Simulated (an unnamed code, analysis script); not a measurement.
**AlCo: energy and field at fixed moment, checked by hand**

For AlCo, rebuild E(M) from the holding fields alone, and find where a free run should settle.

Calculated with the unnamed code; PBE, PAW set soft_1.

### 1. Starting point

The structure is cubic, space group Pm-3m (No. 221). The conventional cell has a = 2.819 Å, b = 2.819 Å, c = 2.819 Å, α = 90.00°, β = 90.00°, γ = 90.00°. Nearest to Al lie 8 Co at 2.44 Å. Co has 8 Al at 2.44 Å nearest. Farther neighbours are not listed.

The cell comes from the Materials Project, a database of computed structures, and the real compound, where it exists, may take another one.

### 2. One of the runs

Contents of input.yaml:

```yaml
crystal:
  lattice:
    - [2.81940321, 0.0, 0.0]
    - [0.0, 2.81940321, 0.0]
    - [0.0, 0.0, 2.81940321]
  atoms:
    - { symbol: Al, position: [0.0, 0.0, 0.0] }
    - { symbol: Co, position: [0.5, 0.5, 0.5], spin: 0.1 }
magnetization:
  spin_polarized: true
  initial_magnetization: 0.1
  spin_locking: { lock_magnetization: hard }
kpoints:
  mp_grid: { grid: [14, 14, 14] }
hamiltonian:
  xc: pbe
  pseudopotentials: { kind: paw, paw: { folder: soft_1 } }
scf:
  occupations: { method: fermi_dirac, width: 0.1 }
  max_iter: 120
  convergence: { dr2_threshold: 1.0e-08 }
  lower_state_search: "off"
basis:
  ecutwfc: 420.0
```

Launch:

```bash
dft run input.yaml --threads 1 --pin off --max-ram 2560MiB --backend cpu --events-out ev --progress --plain --runs-dir out
```

Numbers of over 12 decimals in the logs are rounded to 6 here.

The program printed:

```text
Engine: dft, x86_64-unknown-linux-gnu
Pseudopotentials: kind: paw
Pseudopotential: Al, paw, valence charge 3, recommended cutoff 420 eV (normal), soft_1/Al.paw
Pseudopotential: Co, paw, valence charge 17, recommended cutoff 420 eV (normal), soft_1/Co.paw
Functional definition: PBE
  parameter kappa = 0.804
  parameter beta = 0.066725
  exchange = pbe_x(kappa = kappa, mu = beta*pi^2/3)
[...]
E_nonlocal   = 448.738479
  E_hartree    = 1562.833507
  E_xc         = -132.514869
  E_vxc        = -151.316466  (∫ρ·V_xc dr)
  E_paw        = -2046.466121  (= ΣΔE_a)
  E_vpaw       = -568.227211  (= ΣTr[D̂ρ^β])
  E_aug_tail   = 0.000006  (compensation charges beyond the density's cutoff)
  E_ewald      = -2368.048262
  E_smearing   = -0.027273  (= −TS)
  E_closure    = -0.000000  (closes the sum)
  Σ components = -5664.840241   (vs F -5664.840241, Δ=0.00e0)
[key lines of the parts left out:]
SCF converged after 10 iterations
Magnetization: 0.1000 μB (10.0500 up, 9.9500 down)
Free energy (F): -5664.840241 eV
Fermi energy:    14.974530 (↑ 15.034596, ↓ 14.914464) eV
```

The job ended after 13 s (1 thread of Intel Xeon at 2.50GHz (Skylake/Cascade Lake), shared host; peak memory 0.32 GiB).

### 3. The table

The runs differ in the fixed total moment M alone. Energies count from a run without spin. The field is B = (E_F↑ − E_F↓)/2μB.

| M (μB a cell) | E (meV a cell) | B (T) |
| --- | --- | --- |
| 0.1 | 2.83 | 1038 |
| 0.2 | 12.86 | 2431 |
| 0.3 | 30.45 | 3615 |
| 0.4 | 54.32 | 4579 |
| 0.5 | 82.84 | 5235 |
| 0.6 | 114.72 | 5779 |
| 0.7 | 149.82 | 6364 |
| 0.8 | ? | 7005 |
| 0.9 | 230.95 | 7668 |

Wanted: E at M = 0.8 μB.

### 4. The relation

Moving δN electrons from the down to the up channel costs (E_F↑ − E_F↓) δN and raises M by 2 μB δN, so dE/dM = (E_F↑ − E_F↓)/2μB = B, and one tesla is 0.05788 meV per μB. Between neighbours the trapezoid rule gives ΔE ≈ ½ (B₁ + B₂) ΔM × 0.05788:

| from M | to M | ΔE by the rule (meV) | ΔE of the runs (meV) |
| --- | --- | --- | --- |
| 0.1 | 0.2 | 10.04 | 10.03 |
| 0.2 | 0.3 | 17.50 | 17.59 |
| 0.3 | 0.4 | 23.72 | 23.87 |
| 0.4 | 0.5 | 28.40 | 28.51 |
| 0.5 | 0.6 | 31.87 | 31.88 |
| 0.6 | 0.7 | 35.14 | 35.11 |
| 0.7 | 0.8 | 38.69 | ? |
| 0.8 | 0.9 | 42.47 | ? |

So E(0.8) ≈ 149.82 + ½ × (6364 + 7005) × 0.1 × 0.05788 = 188.5 meV.

### 5. Outcome

| Quantity | Value |
| --- | --- |
| predicted energy | 189 meV |
| computed energy | 189 meV |

What this shows: The rule predicts 188.5 meV, and the run gave 188.5 meV; the trapezoid rule takes B as linear between the points. The field is positive throughout, so E rises with M over the whole range and no moment in it is held without a field. Only parallel starts were used; spin–orbit coupling and spin fluctuations are left out. Energies are free energies at a smearing of 0.1 eV, and with partly filled levels differences shift, at times strongly, as the smearing goes to zero. In doubt: the program's search for lower states was switched off, so a lower magnetic state than those reached may exist.

[Logs and program files are shortened in this print: banners, set-up blocks, solver, clock and traceback lines can be left out without a mark of their own.]

[Logs are printed without paths, hosts, clocks, repeated set-up lines and the standing remarks that a program may print on its own settings, such as how far it seeks lower states.]

[Hosts, paths, dates, database ids (printed as entryN), source tags and the programs' standing remarks are cut or masked in the printed files.]
